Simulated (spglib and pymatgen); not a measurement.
## V4HC3 in R-3m

Space group R-3m, hexagonal axes (No. 166); a = 2.9257 Å, b = 2.9257 Å, c = 28.4437 Å, α = 90.00°, β = 90.00°, γ = 120.00°

| atom | site | symmetry | x | y | z |
|---|---|---|---|---|---|
| V | 6c | 3m | 0.0000 | 0.0000 | 0.1231 |
| V | 6c | 3m | 0.0000 | 0.0000 | 0.3765 |
| H | 3a | -3m | 0.0000 | 0.0000 | 0.0000 |
| C | 6c | 3m | 0.0000 | 0.0000 | 0.2526 |
| C | 3b | -3m | 0.0000 | 0.0000 | 0.5000 |

Question: Expand the sites to the full conventional cell.

Answer: 24 atoms, in fractional coordinates:

```csv
atom,x,y,z
V,0.0000,0.0000,0.1231
V,0.0000,0.0000,0.8769
V,0.3333,0.6667,0.5436
V,0.3333,0.6667,0.7898
V,0.6667,0.3333,0.2102
V,0.6667,0.3333,0.4564
V,0.0000,0.0000,0.3765
V,0.0000,0.0000,0.6235
V,0.3333,0.6667,0.0432
V,0.3333,0.6667,0.2902
V,0.6667,0.3333,0.7098
V,0.6667,0.3333,0.9568
H,0.0000,0.0000,0.0000
H,0.3333,0.6667,0.6667
H,0.6667,0.3333,0.3333
C,0.0000,0.0000,0.2526
C,0.0000,0.0000,0.7474
C,0.3333,0.6667,0.4141
C,0.3333,0.6667,0.9193
C,0.6667,0.3333,0.0807
C,0.6667,0.3333,0.5859
C,0.0000,0.0000,0.5000
C,0.3333,0.6667,0.1667
C,0.6667,0.3333,0.8333
```

Coordinates from mp-1216447 of the Materials Project (computed, not measured). By spglib and pymatgen, symprec 0.01 Å.
